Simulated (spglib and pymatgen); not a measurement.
**LiMoP2O7 in P2₁**

Space group P2₁ (No. 4); a = 5.005 Å, b = 8.597 Å, c = 7.145 Å, α = γ = 90.00°, β = 108.71°

| atom | site | symmetry | x | y | z |
|---|---|---|---|---|---|
| Li | 2a | 1 | 0.3145 | 0.6442 | 0.3328 |
| Mo | 2a | 1 | 0.2909 | 0.9985 | 0.2750 |
| P | 2a | 1 | 0.7158 | 0.2118 | 0.0810 |
| P | 2a | 1 | 0.0973 | 0.3200 | 0.4663 |
| O | 2a | 1 | 0.2936 | 0.4620 | 0.5031 |
| O | 2a | 1 | 0.9090 | 0.3382 | 0.2376 |
| O | 2a | 1 | 0.2623 | 0.1663 | 0.4910 |
| O | 2a | 1 | 0.4568 | 0.1778 | 0.1403 |
| O | 2a | 1 | 0.1009 | 0.8189 | 0.4089 |
| O | 2a | 1 | 0.8915 | 0.0666 | 0.0787 |
| O | 2a | 1 | 0.3586 | 0.7957 | 0.1184 |

Problem. Decompose the zone-centre vibrations into irreducible representations and say which are IR or Raman active.

Solution. Point group 2, 22 atoms in the primitive cell, 66 modes. Γ = 33A + 33B. Acoustic: A + 2B. IR active: 32A + 31B. Raman active: 32A + 31B. Silent: none. (Labels as in phonopy's character tables, standard setting.)

Problem. Which tensor components does the point group allow?

Solution. 
```
Item                                                                                                         Value
------------------------  ----------------------------------------------------------------------------------------
Point group                                                                                                      2
Centre of inversion                                                                                             no
Chiral (Sohncke) group                                                                                         yes
Spontaneous polarisation                                                                     allowed, components y
Dielectric tensor                                                       4 independent; non-zero ε11, ε22, ε33, ε13
Piezoelectric tensor                                8 independent; non-zero d14, d16, d21, d22, d23, d25, d34, d36
Elastic tensor            13 independent; non-zero C11, C12, C13, C15, C22, C23, C25, C33, C35, C44, C46, C55, C66
```

(Cartesian frame: b along y, a along x; Voigt indices.)

Structure: Materials Project mp-18987, relaxed with DFT. Analysis: spglib and pymatgen, 0.01 Å.
